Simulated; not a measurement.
**What Pb2C (model cell, started as cuprite) distorts into**

Which phase does Pb2C (model cell, started as cuprite) fall into along its unstable mode, and how much energy does it gain?

Program: an electronic-structure code. Level of theory: DFT PBEsol, scalar-relativistic, plane waves, PAW. Results are calculated unless marked as measured.

The structure was built from a prototype and need not be the compound's stable phase.

**1. The starting structure**

Symmetry: Pn-3m, No. 224, cubic system. Conventional cell: a = 5.312 Å, b = 5.312 Å, c = 5.312 Å, α = 90.00°, β = 90.00°, γ = 90.00°. Nearest to C lie 4 Pb at 2.30 Å. Pb has 2 C at 2.30 Å nearest. Farther neighbours are not listed.

**2. Phonons on a q mesh**

The cell comes from relaxations at this level that are not shown. Stability and thermal properties need the whole zone. Linear response on a 2×2×2 q mesh gives force constants as far as a supercell of that size would.

The input, input.yaml:

```yaml
crystal:
  lattice:
    - [5.3121165119, 0.0, 0.0]
    - [0.0, 5.3121165119, 0.0]
    - [0.0, 0.0, 5.3121165119]
  atoms:
    - { symbol: C, position: [0.0, 0.0, 0.0] }
    - { symbol: C, position: [0.5, 0.5, 0.5] }
    - { symbol: Pb, position: [0.25, 0.25, 0.25] }
    - { symbol: Pb, position: [0.75, 0.75, 0.25] }
    - { symbol: Pb, position: [0.75, 0.25, 0.75] }
    - { symbol: Pb, position: [0.25, 0.75, 0.75] }
kpoints:
  mp_grid: { grid: [6, 6, 6] }
hamiltonian:
  xc: pbesol
scf:
  occupations: { method: methfessel_paxton, width: 0.15 }
output:
  eigenvalues: true
phonons:
  method: dfpt
  qmesh: [2, 2, 2]
  temperatures: { t_max: 1000, t_step: 50 }
  qpath:
    path:
      - [[0.0, 0.0, 0.0], [0.0, 0.5, 0.0], [0.5, 0.5, 0.0], [0.0, 0.0, 0.0], [0.5, 0.5, 0.5], [0.0, 0.5, 0.0]]
      - [[0.5, 0.5, 0.5], [0.5, 0.5, 0.0]]
    npoints: 10
```

Started as:

```console
$ dft run input.yaml --threads 8 --pin off --max-ram 14336MiB --backend cpu --events-out ev --progress --plain --runs-dir out
```

Numbers of over 12 decimals in the logs are rounded to 6 here.

Log:

```text
Warning: phonons: the dynamical matrix that this run interpolates holds no multipole term above the dipole-dipole one, and a site of this crystal is no centre of inversion, so its interpolated transverse optical and acoustic branches and sound speeds can stay off near Gamma, and the density of states and the thermodynamics with them. What a run solves at a wave vector of phonons.qpoints, Gamma apart, where the deck admits one, is free of this, and under fd what a larger phonons.supercell samples
Engine: dft, aarch64-unknown-linux-gnu
Pseudopotentials: kind: paw
Pseudopotential: C, paw, valence charge 4, recommended cutoff 420 eV (normal), C.paw
Pseudopotential: Pb, paw, valence charge 14, recommended cutoff 420 eV (normal), Pb.paw
Functional definition: PBEsol
  exchange = pbesol_x
  correlation = pbesol_c
Crystal: 6 atoms, lattice volume = 149.900 Å³
Basis set: ecut = 420 eV, 2945 PW (Γ), exchange–correlation on 72×72×72 points (8 copies of the dense FFT grid, shifted against one another)
Bands: 39, of which v1, the nominal top of the filled ones, is band 32 counted from 1 (31 counted from 0)
Symmetry: 48 space group operations
k-points: 20 of 216
Non-local potential: C, projectors of the file, l = 0: 2, l = 1: 2, l = 2: 1
Non-local potential: Pb, projectors of the file, l = 0: 2, l = 1: 2, l = 2: 2, l = 3: 2
PAW form: soft (Blöchl's): semilocal exchange-correlation on the pseudo side does not see the compensation charge
PAW frozen core: C, regenerated for the run's functional, and the local potential with it (the file was generated under x = pbe(κ = 0.804, μ = 0.219515), c = pbe(β = 0.066725))
PAW frozen core: Pb, regenerated for the run's functional, and the local potential with it (the file was generated under x = pbe(κ = 0.804, μ = 0.219515), c = pbe(β = 0.066725))
PAW one-centre angular grid: C, 110 points (default); XC on 64 Gauss nodes
PAW one-centre angular grid: Pb, 590 points (default); XC on 64 Gauss nodes
Initial density: superposition of atomic densities (neutral atoms: chi_scale 0, normalization atom), corrected by the library's trained network
Initial wavefunctions: pseudopotential atomic-orbital guess
Functional: x = pbesol(κ = 0.804, μ = 0.123457), c = pbesol(β = 0.046)
SCF iter   1: F=—  HF=-47504.247954 eV  |F-HF|=—  |Δ(HF+E_count)|=         —  Δρ=1.11e-2  dr2=3.35e-1  ethr=1.77e-3  ⟨swp⟩=9.7  Hψ=3668  notcnv=0
preconditioner: auto → Resta (q_TF=auto, 2.367 Å⁻¹)  ε∞=3.7  [insulator: Δε(μ)=0.137 eV  Ē_g=14.640 eV  σ=0.150 eV  W_gap=0.59  n_scr=32 (ndim 8)  ℏωp=24.3 eV  f_vac=0.000  D(μ)=3.03/eV (n_scr^D=18)  ε∞_Penn≈3.7]
SCF iter   2: F=—  HF=-47504.187937 eV  |F-HF|=—  |Δ(HF+E_count)|=   6.00e-2  S|Δr|=    0.00e0  Δρ=3.50e-3  dr2=3.39e-2  ethr=5.24e-4  ⟨swp⟩=1.6  Hψ=979  notcnv=0
preconditioner: auto → Kerker (q_TF=auto, 2.367 Å⁻¹)  [metal: Δε(μ)=0.020 eV  Ē_g=14.636 eV  σ=0.150 eV  W_gap=0.11  n_scr=32 (ndim 8)  ℏωp=24.3 eV  f_vac=0.000  D(μ)=4.08/eV (n_scr^D=26)]
SCF iter   3: F=—  HF=-47504.182442 eV  |F-HF|=—  |Δ(HF+E_count)|=   5.50e-3  S|Δr|=    0.00e0  Δρ=6.97e-4  dr2=3.67e-4  ethr=5.30e-5  ⟨swp⟩=2.0  Hψ=919  notcnv=0
SCF iter   4: F=—  HF=-47504.182615 eV  |F-HF|=—  |Δ(HF+E_count)|=   1.73e-4  S|Δr|=    0.00e0  Δρ=2.08e-4  dr2=1.30e-4  ethr=5.73e-7  ⟨swp⟩=2.6  Hψ=1112  notcnv=0
SCF iter   5: F=—  HF=-47504.182598 eV  |F-HF|=—  |Δ(HF+E_count)|=   1.70e-5  S|Δr|=    0.00e0  Δρ=3.15e-5  dr2=1.65e-6  ethr=2.04e-7  ⟨swp⟩=2.0  Hψ=938  notcnv=0
SCF iter   6: F=—  HF=-47504.182598 eV  |F-HF|=—  |Δ(HF+E_count)|=   7.14e-7  S|Δr|=    0.00e0  Δρ=8.13e-6  dr2=1.79e-7  ethr=2.58e-9  ⟨swp⟩=2.5  Hψ=1309  notcnv=0
SCF iter   7: F=—  HF=-47504.182598 eV  |F-HF|=—  |Δ(HF+E_count)|=   1.96e-8  S|Δr|=    0.00e0  Δρ=1.82e-6  dr2=5.80e-9  ethr=2.79e-10  ⟨swp⟩=2.0  Hψ=947  notcnv=0
SCF iter   8: F=—  HF=-47504.182598 eV  |F-HF|=—  |Δ(HF+E_count)|=   1.31e-9  S|Δr|=    0.00e0  Δρ=6.50e-7  dr2=9.28e-10  ethr=9.07e-12  ⟨swp⟩=3.4  Hψ=1638  notcnv=0
SCF iter   9: F=—  HF=-47504.182598 eV  |F-HF|=—  |Δ(HF+E_count)|=  1.46e-10  S|Δr|=    0.00e0  Δρ=1.11e-7  dr2=1.83e-11  ethr=1.45e-12  ⟨swp⟩=2.0  Hψ=932  notcnv=0
SCF iter  10: F=-47504.182598 eV  HF=-47504.182598 eV  |F-HF|=0.00e0  |Δ(HF+E_count)|=  7.28e-12  S|Δr|=    0.00e0  Δρ=3.84e-8  dr2=2.29e-12  ethr=1.00e-12  ⟨swp⟩=12.8  Hψ=4506  notcnv=0
SCF 1 converged in 10 iterations: F = -47504.182598 eV  dr2 = 2.29e-12
  greatest PAW one-centre occupation: 0.979 electrons in one spin orbital (limit 2), on the Pb atom at site 5 (counted from 0), in its partial waves of l = 2
Initial density: read from a saved state, or passed on in memory by an earlier SCF of this step, an earlier step, the calling program or the single point that the run made first
iter 1 solved again at ethr=2.26e-7 eV; its pass at ethr=3.10e-3 eV (dr2=1.45e-4 eV) is discarded
SCF iter   1: F=—  HF=-47504.182598 eV  |F-HF|=—  |Δ(HF+E_count)|=         —  Δρ=2.95e-7  dr2=1.55e-10  ethr=2.26e-7  ⟨swp⟩=4.2  Hψ=6143  notcnv=0
eigensolver tolerance schedule: the retry pair's looser diagonalisation over-reported the residual by 933522.66 of it (diagonalisation noise at an unbounded share of the residual, at the tolerance the schedule requests for it); recorded, not acted on — ethr = c·dr2/N_el stays at c = 1.0e-1
preconditioner: auto → Kerker (q_TF=auto, 2.367 Å⁻¹)  [metal: Δε(μ)=0.038 eV  Ē_g=14.638 eV  σ=0.150 eV  W_gap=0.21  n_scr=32 (ndim 8)  ℏωp=24.3 eV  f_vac=0.000  D(μ)=4.43/eV (n_scr^D=26)]
SCF iter   2: F=—  HF=-47504.182598 eV  |F-HF|=—  |Δ(HF+E_count)|=   8.07e-8  S|Δr|=    0.00e0  Δρ=1.51e-7  dr2=2.96e-11  ethr=1.00e-12  ⟨swp⟩=5.0  Hψ=2597  notcnv=0
SCF iter   3: F=—  HF=-47504.182598 eV  |F-HF|=—  |Δ(HF+E_count)|=  1.46e-11  S|Δr|=    0.00e0  Δρ=1.00e-7  dr2=1.32e-11  ethr=1.00e-12  ⟨swp⟩=7.5  Hψ=2448  notcnv=0
SCF iter   4: F=-47504.182598 eV  HF=-47504.182598 eV  |F-HF|=1.46e-11  |Δ(HF+E_count)|=  7.28e-12  S|Δr|=    0.00e0  Δρ=2.63e-8  dr2=1.09e-12  ethr=1.00e-12  ⟨swp⟩=2.5  Hψ=1519  notcnv=0
SCF 2 converged in 4 iterations: F = -47504.182598 eV  dr2 = 1.09e-12
phonons: the bands overlap, so this run is a metal and interpolates without the dipole-dipole term. If the crystal is really an insulator or semiconductor, its LO-TO splitting is missing
NSCF: frozen V_eff on 20 k-points
NSCF: frozen V_eff on 68 k-points
DFPT response loops at q = (0, 0, 0) (fractional): preconditioner auto → Kerker (q_TF=auto, 2.367 Å⁻¹) (partly filled bands, converged f_vac=0.000); β = 1.00, the filter's whole step (`scf.mixing.beta` (0.50) is not read by the response loops under this deck's `scf.mixing.preconditioner`; to damp them name `kerker` or `kerker_dos`, under which they read `scf.mixing.beta`, and type it under 1.00, their step now; both keys bind the ground state too); Broyden in place of MSR1
NSCF: frozen V_eff on 224 k-points
DFPT response loops at q = (0, 0, -0.5) (fractional): mixed as the last ones told, above
NSCF: frozen V_eff on 224 k-points
DFPT response loops at q = (0, -0.5, -0.5) (fractional): mixed as the last ones told, above
NSCF: frozen V_eff on 136 k-points
DFPT response loops at q = (-0.5, -0.5, -0.5) (fractional): mixed as the last ones told, above
SCF converged after 10 iterations
Stability not checked: this state was not tested for a lower state beside it, because cold or Methfessel-Paxton smearing, or corrected tetrahedra, fill the levels in a way that the test cannot read (fill_not_monotonic; see scf.lower_state_search)
Free energy (F): -47504.182598 eV
Harris-Foulkes:  -47504.182598 eV  (|F-HF|=0.00e0)
Internal energy: -47504.173435 eV  (E = F + TS)
E sigma→0 (E₀):  -47504.180308 eV
Entropy (-TS):   -0.009163 eV (-1.527 meV/atom)
Fermi energy:    9.055357 eV
--- Per-component energies (eV) ---
  E_band       = -222.457916
  E_kinetic    = 1321.132690
  E_local      = -4666.187050  (includes V_loc(G=0)·N_el)
  E_nonlocal   = 1465.544050
  E_hartree    = 1831.174273
  E_xc         = -964.257084
  E_vxc        = -640.720960  (∫ρ·V_xc dr)
  E_paw        = -41218.684579  (= ΣΔE_a)
  E_vpaw       = -1364.575349  (= ΣTr[D̂ρ^β])
  E_aug_tail   = 0.000177  (compensation charges beyond the density's cutoff)
  E_ewald      = -5273.186580
  E_core_change = 0.290667  (= ΣΔE_core)
  E_smearing   = -0.009163  (= −TS)
  E_closure    = 0.000000  (closes the sum)
  Σ components = -47504.182598   (vs F -47504.182598, Δ=0.00e0)
--- Band table (eV; the first three rows and the last of 20) ---
  k-point 0: bands = [... 28 lower, 5.6044, 6.4786, 6.4786, 10.4548, 10.4548, 10.4548, 10.8743, 10.8743, ... 3 higher]
  k-point 1: bands = [... 28 lower, 6.4486, 6.6575, 6.9642, 9.8998, 9.8998, 10.2469, 10.2534, 11.2753, ... 3 higher]
  k-point 2: bands = [... 28 lower, 7.1825, 7.6105, 8.2036, 9.0980, 9.5106, 9.5106, 9.6376, 11.0742, ... 3 higher]
  k-point 19: bands = [... 28 lower, 6.7560, 8.7619, 8.7619, 8.7619, 10.2924, 10.2924, 10.2924, 12.5108, ... 3 higher]
--- Phonons (Γ-DFPT): 2 representative perturbations + reference (Σ response iterations 7) ---
  ASR residual: 3.105e-5 → 0.000e0 eV/Å²; symmetrization residual: 1.555e-6 eV/Å²
  ASR residual per site (eV/Å²): 2.45e-5 2.45e-5 3.10e-5 3.10e-5 3.10e-5 3.10e-5
  Γ frequencies (cm⁻¹): -101.02 -101.02 -101.02 -76.38 -76.38 -76.38 -44.56 -44.56 -44.56 -41.34 -41.34 0.00 0.00 0.00 137.79 353.23 353.23 353.23
--- Phonons (arbitrary-q DFPT): 4 irreducible q on the 2×2×2 mesh ---
  q = [0.0000, 0.0000, 0.0000] (star 1, of the zone-centre solve; hermiticity 6.70e-7, symmetrization 8.71e-13): -101.02 -101.02 -101.02 -76.38 -76.38 -76.38 -44.56 -44.56 -44.56 -41.34 -41.34 0.00 0.00 0.00 137.79 353.23 353.23 353.23
  q = [0.0000, 0.0000, -0.5000] (star 3, 4 solved perturbations in 284 linear systems a pass and spin channel, the states on 112 of 216 k-point pairs; hermiticity 7.82e-7, symmetrization 9.69e-9): -84.21 -84.21 -52.34 -52.34 -50.85 -50.85 -49.27 -49.27 29.50 29.50 61.73 61.73 95.02 95.02 308.64 308.64 407.80 407.80
  q = [0.0000, -0.5000, -0.5000] (star 3, 4 solved perturbations in 284 linear systems a pass and spin channel, the states on 112 of 216 k-point pairs; hermiticity 5.10e-7, symmetrization 4.40e-9): -278.53 -278.53 -59.00 -59.00 -45.33 -45.33 -40.52 -40.52 28.03 28.03 42.88 42.88 86.94 86.94 275.92 275.92 383.61 383.61
  q = [-0.5000, -0.5000, -0.5000] (star 1, 2 solved perturbations in 108 linear systems a pass and spin channel, the states on 68 of 216 k-point pairs; hermiticity 4.53e-7, symmetrization 6.02e-9): -92.95 -92.95 -92.95 -40.72 -40.72 -40.72 -37.37 -37.37 30.57 30.57 30.57 139.85 253.06 253.06 253.06 341.96 341.96 341.96
  sum rule: each row above includes the acoustic sum rule's correction from the zone centre's row sums; it moved no ω² by more than (0.74 cm⁻¹)²
  mesh force constants: q→R imaginary residual 3.41e-17; ASR residual 3.105e-5 → 0.000e0 eV/Å²; symmetrization residual 6.217e-15 eV/Å²
  interpolated dispersion: 62 rows × 18 modes
  density of states and harmonic sums: on the 12×12×12 q-mesh, interpolated from the force constants of a 2×2×2 supercell (no non-analytic term)
  largest difference from the sums on the solved wave vectors: F 1.77e-1 eV, S 2.32e-4 and C_V 6.76e-5 eV/K
  zero-point energy: 0.104013 eV/cell   skipped modes (ω ≤ 0): 693, of them read as no rigid motion or as one in doubt: 690 (8.098e0 modes/cell left out, lowest -278.53 cm⁻¹)   left out of the sums: 4.50e-1 of the cell's modes: C_V's classical limit lies that fraction below 3 k_B per atom; for a crystal, a wire or a layer, F and S can be off by more, and a phonons.interpolated_qmesh denser along its periods is the remedy for the sampling
```

Elapsed: 89 s, on 8 threads of Arm Neoverse V2, shared host; peak memory 2 GiB.

The column dr2 measures how far the density is from self-consistency, as an energy; F and HF (Harris–Foulkes) agree once it is small.

Numbers from this step:

| Quantity | Value |
| --- | --- |
| volume per atom | 24.98 Å³ |
| gap on the k-mesh | 0 eV |
| sum-rule residual before enforcement | 3.10e-5 eV/Å² |
| lowest frequency on the path | -278.5 cm⁻¹ |
| point group | m-3m |
| highest frequency on the path or at a solved wavevector | 418.3 cm⁻¹ |
| highest optical mode at the zone centre (no LO-TO term) | 353.2 cm⁻¹ |
| lowest optical zone-centre mode | -101.0 cm⁻¹ |
| lowest mode on the q mesh (acoustic modes at Γ apart) | -278.5 cm⁻¹ |

Frequencies (cm⁻¹) solved at each irreducible wavevector; negative means imaginary. Frequencies by wavevector, by row:

```tsv
q in reciprocal lattice units	star	mode 1	mode 2	mode 3	mode 4	mode 16	mode 17	mode 18
0 0 0	1	-101	-101	-101	-76.4	353.2	353.2	353.2
0 0 -0.5	3	-84.2	-84.2	-52.3	-52.3	308.6	407.8	407.8
0 -0.5 -0.5	3	-278.5	-278.5	-59	-59	275.9	383.6	383.6
-0.5 -0.5 -0.5	1	-93	-93	-93	-40.7	342	342	342
```

Interpolated from a 2×2×2 q mesh. The phonon branches at the labelled points (cm⁻¹):

```tsv
point	branch 1	branch 2	branch 3	branch 4	branch 15	branch 16	branch 17	branch 18
Γ	-101	-101	-101	-76	138	353	353	353
halfway	-101	-101	-58	-54	186	350	382	382
X	-84	-84	-52	-52	309	309	408	408
halfway	-197	-197	-56	-56	276	276	403	403
M	-278	-278	-59	-59	276	276	384	384
halfway	-157	-153	-58	-54	206	326	393	398
Γ	-101	-101	-101	-76	138	353	353	353
halfway	-153	-119	-119	-51	158	377	378	378
R	-93	-93	-93	-41	253	342	342	342
halfway	-197	-136	-84	-59	177	351	358	407
X	-84	-84	-52	-52	309	309	408	408
jump to R	-93	-93	-93	-41	253	342	342	342
halfway	-178	-178	-79	-50	253	320	378	378
M	-278	-278	-59	-59	276	276	384	384
```

Symmetry leaves 4 wavevectors to solve. The lowest mode among them, the acoustic zeros apart, lies at q = (0, -0.5, -0.5) and is imaginary, 278.5i cm⁻¹, so the energy falls along it.

**3. The mode frozen in, largest atomic shift 0 Å**

The mode followed lies at q = (0, -0.5, -0.5) with frequency 278.5i cm⁻¹ and is 2-fold degenerate, the softest among the wavevectors solved. At small amplitude the distorted cell has space group no. 49 by a symmetry search on the positions. The undistorted cell that holds it gives the zero of energy on the same k mesh.

System of this step: Pb2C (model cell, started as cuprite). Symmetry: Pn-3m, No. 224, cubic system. The conventional cell has a = 5.312 Å, b = 5.312 Å, c = 5.312 Å, α = 90.00°, β = 90.00°, γ = 90.00°. Nearest to C lie 4 Pb at 2.30 Å. Pb has 2 C at 2.30 Å nearest. Farther neighbours are not listed.

The input, input.yaml:

```yaml
crystal:
  lattice:
    - [-5.3121165119, 0.0, 0.0]
    - [0.0, -5.3121165119, -5.3121165119]
    - [0.0, -5.3121165119, 5.3121165119]
  atoms:
    - { symbol: C, position: [0.0, 1.0, 0.0] }
    - { symbol: C, position: [0.0, 0.5, 0.5] }
    - { symbol: C, position: [0.5, 0.0, 0.5] }
    - { symbol: C, position: [0.5, 0.5, 0.0] }
    - { symbol: Pb, position: [0.75, 0.25, 0.5] }
    - { symbol: Pb, position: [0.75, 0.75, 0.0] }
    - { symbol: Pb, position: [0.25, 1.0, 0.25] }
    - { symbol: Pb, position: [0.25, 0.5, 0.75] }
    - { symbol: Pb, position: [0.25, 1.0, 0.75] }
    - { symbol: Pb, position: [0.25, 0.5, 0.25] }
    - { symbol: Pb, position: [0.75, 0.75, 0.5] }
    - { symbol: Pb, position: [0.75, 0.25, 0.0] }
kpoints:
  mp_grid: { grid: [6, 4, 4] }
hamiltonian:
  xc: pbesol
scf:
  occupations: { method: methfessel_paxton, width: 0.15 }
output:
  forces: true
  stress: true
  eigenvalues: true
```

Log:

```text
[...]
Crystal: 12 atoms, lattice volume = 299.801 Å³
Basis set: ecut = 420 eV, 5913 PW (Γ), exchange–correlation on 72×108×108 points (8 copies of the dense FFT grid, shifted against one another)
Bands: 77, of which v1, the nominal top of the filled ones, is band 64 counted from 1 (63 counted from 0)
Symmetry: 32 space group operations
[...]
k-points: 24 of 96
[...]
k-point 0: bands = [... 60 lower, 6.8882, 7.7543, 7.7543, 10.4666, 10.4666, 10.4672, 10.7534, 10.7534, ... 9 higher]
  k-point 1: bands = [... 60 lower, 7.5305, 7.8090, 8.3387, 9.5042, 9.6627, 9.8810, 9.9886, 10.1128, ... 9 higher]
  k-point 2: bands = [... 60 lower, 7.6830, 7.6830, 9.1095, 9.1095, 9.1344, 9.1344, 9.6636, 9.6636, ... 9 higher]
  k-point 23: bands = [... 60 lower, 7.7577, 7.7577, 7.7577, 7.7577, 10.7549, 10.7549, 10.7549, 10.7549, ... 9 higher]
[key lines of the parts left out:]
SCF converged after 7 iterations
Free energy (F): -95008.366258 eV
Fermi energy:    9.107526 eV
P = ⅓ Tr σ = 0.1049 GPa (1.049 kbar)
```

The job ended after 3.8 s (8 threads; peak memory 1.4 GiB; 28 s of CPU time).

Numbers from this step:

- pressure: 0.1049 GPa
- energy from the undistorted cell: 0 meV/atom

The run ends at a pressure of 0.10 GPa.

**4. The mode frozen in, largest atomic shift 0.22 Å**

The atoms are moved along the unstable eigenvector, the largest shift by 0.22 Å, with the cell fixed.

The input, input.yaml:

```yaml
crystal:
  lattice:
    - [-5.3121165119, 0.0, 0.0]
    - [0.0, -5.3121165119, -5.3121165119]
    - [0.0, -5.3121165119, 5.3121165119]
  atoms:
    - { symbol: C, position: [0.0, 1.0292846536, 0.0] }
    - { symbol: C, position: [0.0, 0.4707153464, 0.5] }
    - { symbol: C, position: [0.5, 0.0292846536, 0.5] }
    - { symbol: C, position: [0.5, 0.4707153464, 0.0] }
    - { symbol: Pb, position: [0.75, 0.25, 0.5] }
    - { symbol: Pb, position: [0.75, 0.75, 0.0] }
    - { symbol: Pb, position: [0.25, 0.9985955774, 0.25] }
    - { symbol: Pb, position: [0.25, 0.5014044226, 0.75] }
    - { symbol: Pb, position: [0.25, 0.9985955774, 0.75] }
    - { symbol: Pb, position: [0.25, 0.5014044226, 0.25] }
    - { symbol: Pb, position: [0.75, 0.75, 0.5] }
    - { symbol: Pb, position: [0.75, 0.25, 0.0] }
kpoints:
  mp_grid: { grid: [6, 4, 4] }
hamiltonian:
  xc: pbesol
scf:
  occupations: { method: methfessel_paxton, width: 0.15 }
output:
  forces: true
  stress: true
  eigenvalues: true
```

Log:

```text
[...]
Crystal: 12 atoms, lattice volume = 299.801 Å³
Basis set: ecut = 420 eV, 5913 PW (Γ), exchange–correlation on 72×108×108 points (8 copies of the dense FFT grid, shifted against one another)
Bands: 77, of which v1, the nominal top of the filled ones, is band 64 counted from 1 (63 counted from 0)
Symmetry: 8 space group operations
[...]
k-points: 36 of 96
[...]
k-point 0: bands = [... 60 lower, 7.0614, 7.6238, 7.7500, 10.2580, 10.3446, 10.3847, 10.8119, 10.8325, ... 9 higher]
  k-point 1: bands = [... 60 lower, 7.6704, 7.7041, 8.3663, 9.4984, 9.6806, 9.8347, 10.0621, 10.1963, ... 9 higher]
  k-point 2: bands = [... 60 lower, 7.7740, 7.7740, 9.1484, 9.1484, 9.2693, 9.2693, 9.6362, 9.6362, ... 9 higher]
  k-point 35: bands = [... 60 lower, 7.6523, 7.6523, 7.9090, 7.9090, 10.6830, 10.6830, 10.9518, 10.9518, ... 9 higher]
[key lines of the parts left out:]
SCF converged after 8 iterations
Free energy (F): -95008.509559 eV
Fermi energy:    9.093369 eV
P = ⅓ Tr σ = 0.5544 GPa (5.544 kbar)
```

Elapsed: 6.3 s, on 8 threads; peak memory 1.6 GiB; 48 s of CPU time.

Numbers from this step:

```yaml
pressure: 0.5544 GPa
energy_from_the_undistorted_cell: -12.09 meV/atom
```

The energy, extrapolated to zero smearing, is -12.09 meV/atom against the undistorted cell.

The run ends at a pressure of 0.55 GPa, with forces up to 0.54 eV/Å.

**5. Energy along the mode, all amplitudes (two of the runs are shown above)**

An imaginary frequency means negative curvature, so the energy should fall and then rise again as anharmonic terms take over.

This step gave:

```yaml
depth_at_the_lowest_point_sampled: 12.09 meV/atom
largest_atomic_shift_at_that_point: 0.22 Å
```

Table of energy from the parent by largest atomic shift:

```tsv
largest atomic shift (Å)	energy from the parent (meV/atom)
0.000	0
0.040	-1.20
0.080	-3.81
0.140	-8.56
0.220	-12.1
0.320	-1.74
0.450	50.3
```

Displacement at unit largest shift by atom:

```tsv
atom	x (Å)	y (Å)	z (Å)	size
C1	0.000	-0.707	-0.707	1.000
C2	0.000	0.707	0.707	1.000
C3	0.000	-0.707	-0.707	1.000
C4	0.000	0.707	0.707	1.000
Pb5	0.000	0.000	0.000	0.000
Pb6	0.000	0.000	0.000	0.000
Pb7	0.000	0.034	0.034	0.048
Pb8	0.000	-0.034	-0.034	0.048
Pb9	0.000	0.034	0.034	0.048
Pb10	0.000	-0.034	-0.034	0.048
Pb11	0.000	0.000	0.000	0.000
Pb12	0.000	0.000	0.000	0.000
```

The lowest of the steps tried is at 0.22 Å, 12.1 meV/atom below the parent; the bottom of the well need not coincide with a step.

(Part 1 of 2 ends here.)

[Logs are printed without paths, hosts, clocks, repeated set-up lines and the standing remarks that a program may print on its own settings, such as how far it seeks lower states.]

[Hosts, paths, dates, database ids (printed as entryN), source tags and the programs' standing remarks are cut or masked in the printed files.]
